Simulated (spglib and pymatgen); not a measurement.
Space group P4mm (No. 99); a = 4.4386 Å, b = 4.4386 Å, c = 11.3702 Å, α = 90.00°, β = 90.00°, γ = 90.00°

```
atom  site  symmetry       x       y       z
----  ----  --------  ------  ------  ------
K       1b       4mm  0.5000  0.5000  0.5069
Eu      1a       4mm  0.0000  0.0000  0.9959
Cu      2c      2mm.  0.0000  0.5000  0.2381
Te      1a       4mm  0.0000  0.0000  0.3657
Te      2c      2mm.  0.0000  0.5000  0.7700
Te      1b       4mm  0.5000  0.5000  0.0924
```

The cell is strained by +3 % along [010]; perpendicular directions and fractional coordinates are kept.

Problem. Give the symmetry of the changed crystal and its independent sites.

Solution. Orthorhombic, point group mm2 (order 4, from 8), Pearson symbol oP8. Sites in one of the equivalent settings:

Space group Pmm2 (No. 25); a = 4.439 Å, b = 4.572 Å, c = 11.370 Å, α = 90.00°, β = 90.00°, γ = 90.00°

| atom | site | symmetry | x | y | z |
|---|---|---|---|---|---|
| K | 1d | mm2 | 0.5000 | 0.5000 | 0.5069 |
| Eu | 1a | mm2 | 0.0000 | 0.0000 | 0.9959 |
| Cu | 1b | mm2 | 0.0000 | 0.5000 | 0.2381 |
| Cu | 1c | mm2 | 0.5000 | 0.0000 | 0.2381 |
| Te | 1a | mm2 | 0.0000 | 0.0000 | 0.3657 |
| Te | 1b | mm2 | 0.0000 | 0.5000 | 0.7700 |
| Te | 1c | mm2 | 0.5000 | 0.0000 | 0.7700 |
| Te | 1d | mm2 | 0.5000 | 0.5000 | 0.0924 |

The structure is the DFT-relaxed one (GGA, GGA+U or r2SCAN) of Materials Project entry mp-624928. By spglib and pymatgen, symprec 0.01 Å.
